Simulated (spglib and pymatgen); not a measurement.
**NaHoSe2 in R-3m**

Space group R-3m, hexagonal axes (No. 166); a = b = 4.099 Å, c = 20.778 Å, α = β = 90.00°, γ = 120.00°

```csv
atom,site,symmetry,x,y,z
Na,3b,-3m,0.0000,0.0000,0.5000
Ho,3a,-3m,0.0000,0.0000,0.0000
Se,6c,3m,0.0000,0.0000,0.2566
```

In the conventional cell, repeated periodically, the Ho atom at (0.0000, 0.0000, 0.0000) of the first cell is removed; no atom relaxes.

Which space group has the crystal after this change?

Trigonal, point group -3m (order 12, from 12), Pearson symbol hP11. Sites in one of the equivalent settings:

Space group P-3m1 (No. 164); a = b = 4.099 Å, c = 20.778 Å, α = β = 90.00°, γ = 120.00°

```csv
atom,site,symmetry,x,y,z
Na,2d,3m.,0.3333,0.6667,0.1667
Se,2c,3m.,0.0000,0.0000,0.2566
Se,2d,3m.,0.6667,0.3333,0.0767
Ho,2d,3m.,0.6667,0.3333,0.3333
Na,1b,-3m.,0.0000,0.0000,0.5000
Se,2d,3m.,0.3333,0.6667,0.4100
```

Structure: Materials Project mp-999474, relaxed with DFT. By spglib and pymatgen, symprec 0.01 Å.
